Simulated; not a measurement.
## A failed many-body run on BaIBr (Pnma)

What is wrong with this input for BaIBr (Pnma)?

Main program and level: unnamed code; G0W0 on r2SCAN, plane waves, PAW.

## Step 1: Set-up

Symmetry: Pnma, No. 62, orthorhombic system. The conventional cell has a = 8.814 Å, b = 5.124 Å, c = 10.192 Å, α = 90.00°, β = 90.00°, γ = 90.00°. Nearest to Ba lie 4 Br at 3.31 to 3.34 Å and 5 I at 3.67 to 3.76 Å. I has 5 Ba at 3.67 to 3.76 Å nearest. Nearest to Br lie 4 Ba at 3.31 to 3.34 Å. Farther neighbours and most contacts between anions are not listed.

The cell and positions are those that the Materials Project relaxed with its own functionals (PBE, PBE+U or r2SCAN), kept fixed. Spin-orbit coupling is left out unless a step names it. The default PAW set here is soft_2. Its files were made with PBE.

## Step 2: First try

Input file input.yaml:

```yaml
crystal:
  lattice:
    - [8.81446039, 0.0, 0.0]
    - [0.0, 5.12429103, 0.0]
    - [0.0, 0.0, 10.19167839]
  atoms:
    - { symbol: Ba, position: [0.72882454, 0.25, 0.37513703] }
    - { symbol: Ba, position: [0.27117546, 0.75, 0.62486297] }
    - { symbol: Ba, position: [0.77117546, 0.75, 0.87513703] }
    - { symbol: Ba, position: [0.22882454, 0.25, 0.12486297] }
    - { symbol: I, position: [0.47161056, 0.25, 0.83177655] }
    - { symbol: I, position: [0.52838944, 0.75, 0.16822345] }
    - { symbol: I, position: [0.02838944, 0.75, 0.33177655] }
    - { symbol: I, position: [0.97161056, 0.25, 0.66822345] }
    - { symbol: Br, position: [0.8564719, 0.25, 0.06668585] }
    - { symbol: Br, position: [0.1435281, 0.75, 0.93331415] }
    - { symbol: Br, position: [0.6435281, 0.75, 0.56668585] }
    - { symbol: Br, position: [0.3564719, 0.25, 0.43331415] }
kpoints:
  mp_grid: { grid: [2, 2, 2] }
hamiltonian:
  xc: r2scan
scf:
  occupations: { method: fixed }
gw:
  n_empty_bands: 485
  ecut_chi: 60
  qp_bands: [v2, c2]
  qp_kpoints: band_edges
  screening: { model: contour_deformation }
  ecuteps: 200
```

Run with:

```bash
$ dft run input.yaml --threads 32 --pin off --max-ram 129024MiB --backend cuda --events-out ev --progress --plain --runs-dir out --devices 1 --max-vram 157GiB
```

Numbers of over 12 decimals in the logs are rounded to 6 here.

What it wrote:

```text
Error: YAML parse error: error: line 31 column 3: unknown field `ecuteps`, expected one of n_empty_bands, n_guard_bands, ecut_chi, ecutfock_ratio, q_mesh, qp_bands, qp_kpoints, plasmon_pole_fit_frequency, screening, pair_densities, static_remainder, bse
  --> <input>:31:3
   |
29 |   qp_kpoints: band_edges
30 |   screening: { model: contour_deformation }
31 |   ecuteps: 200
   |   ^ unknown field `ecuteps`, expected one of n_empty_bands, n_guard_bands, ecut_chi, ecutfock_ratio, q_mesh, qp_bands, qp_kpoints, plasmon_pole_fit_frequency, screening, pair_densities, static_remainder, bse
```

Elapsed: 0.03 s, on 32 threads of Arm Neoverse V2, shared host; peak memory 0.018 GiB.

Q: What is the fault?

The run ended with an error.

The program's message: “Error: YAML parse error: error: line 31 column 3: unknown field `ecuteps`, expected one of n_empty_bands, n_guard_bands, ecut_chi, ecutfock_ratio, q_mesh, qp_bands, qp_kpoints, plasmon_pole_fit_freque …”

The fault: a keyword of another program. The key belongs to another code's input; here the screening cutoff is gw.ecut_chi and the count of bands gw.n_empty_bands.

## Step 3: A better input

Now the one-shot GW correction: screening in the RPA, then the self-energy of the levels asked for.

Changes to input.yaml since step 2:

```diff
@@ -25,4 +25,4 @@
 gw:
-  n_empty_bands: 485
-  ecut_chi: 60
+  n_empty_bands: 638
+  ecut_chi: 72
   qp_bands: [v2, c2]
@@ -30,2 +30 @@
   screening: { model: contour_deformation }
-  ecuteps: 200
```

What it wrote:

```text
GPUs: using 1 of 1 available (devices: 1).
[...]
device memory: the entry about to start is reckoned to put 9.0 GiB on a device that reports 182.5 GiB free (of which the cap on the GPU budget leaves the run 157.0 GiB)
GPU FFT provider: cuFFT
GPU libraries: cuBLAS 13.8.1, cuFFT 12.4.0, cuSOLVER 12.3.2
GPU matrix products: emulated (plane waves: as basis.precision tells), large ones in fixed point in workspaces of 1.00 GiB
Crystal: 12 atoms, lattice volume = 460.336 Å³
Basis set: ecut = 500 eV, 11719 PW (Γ), exchange–correlation on 288×160×300 points (64 copies of the dense FFT grid, shifted against one another)
Bands: 82, of which v1, the nominal top of the filled ones, is band 68 counted from 1 (67 counted from 0)
Symmetry: 8 space group operations
[...]
k-points: 8
[...]
GPU buffer pool allocated for 216000 grid points (all kernels)
GPU transforms: local potential and band sums: pruned to the plane-wave sphere, on 72×40×75
[...]
0    67      4.6032   -18.2883     1.9981   -15.4885  0.8066     3.7943     3.8014  root
     0    68      4.7404   -18.0673     1.9251   -15.3401  0.8078     3.9314     3.9384  root
     0    69      8.7294    -5.0611    -3.3665    -8.9736  0.8365     9.2782     9.2755  root
     0    70      9.3711    -5.5308    -3.4986    -9.6477  0.8328     9.9932     9.9894  root
     1    67      4.4843   -18.1802     2.0193   -15.3442  0.8057     3.6601     3.6677  root
     1    68      4.4843   -18.1802     2.0193   -15.3442  0.8057     3.6601     3.6677  root
     1    69      9.2014    -5.4143    -3.4701    -9.4901  0.8325     9.8107     9.8071  root
     1    70      9.2014    -5.4143    -3.4701    -9.4901  0.8325     9.8107     9.8071  root
[...]
7    67      4.3592   -17.7667     1.9983   -14.9226  0.8047     3.5052     3.5134  root
     7    68      4.3592   -17.7667     1.9983   -14.9226  0.8047     3.5052     3.5134  root
     7    69     10.3158    -6.2460    -3.6913   -10.6687  0.8262    11.0530    11.0472  root
     7    70     10.3158    -6.2460    -3.6913   -10.6687  0.8262    11.0530    11.0472  root
[key lines of the parts left out:]
SCF converged after 6 iterations
Free energy (F): -65169.630195 eV
Fermi energy:    4.740438 eV
```

The job ended after 9.1 s (1 × NVIDIA GB200 with 32 threads; peak memory 4.9 GiB).

Numbers from this step:

* bands summed: 706
* RPA ε∞ on this mesh (eigenvalues): 3.379, 3.385, 3.443
* plane waves in the screening matrix: 629
* q-points in the mesh: 8
* G0W0 gap on the mesh: 5.337 eV
* k of the valence top: 0, 0, 0
* k of the conduction bottom: 0, 0, 0
* starting gap on the mesh: 3.989 eV
* Z at the valence top: 0.8078
* Z at the conduction bottom: 0.8365
* least direct G0W0 gap on the computed points: 5.337 eV

The gap on the mesh goes from 3.99 eV to 5.34 eV, a correction of +1.35 eV. Between the two edge states, bare exchange in place of the xc potential would open the gap by 6.64 eV, and correlation takes back 5.29 eV.

## Step 4: What came out

| Quantity | Value |
| --- | --- |
| first try | refused after 0.03 s |
| better run | G0W0 gap on the mesh 5.34 eV (2×2×2 mesh, 638 empty bands, screening to 72 eV) |

The second run differs in: empty bands, screening cutoff (eV) and ecuteps. Bands and cutoff are finite, so the gap is not at the basis limit. The miss can reach some tenths of an eV and take either sign; the mesh is an error of its own. The 2×2×2 mesh is coarse for this cell (its supercell is 10 Å along the shortest edge). The RPA ε∞ on it, from the r2SCAN start, is 3.38 and 3.44; such meshes misread the long-range screening, most where the gap is narrow. The many-body steps are scalar-relativistic: spin-orbit coupling is not in them.

[Paths, hosts, dates, memory and timing lines, banners, echoed tables and standing remarks are left out of the program output.]

[Logs are printed without paths, hosts, clocks, repeated set-up lines and the standing remarks that a program may print on its own settings, such as how far it seeks lower states.]

[Runs of the session that timed out or met a known fault of the program may be left out.]

[Cells called generated may have been cut or substituted from an entry of the Crystallography Open Database or the Materials Project.]

[Hosts, paths, dates, database ids (printed as entryN), source tags and the programs' standing remarks are cut or masked in the printed files.]
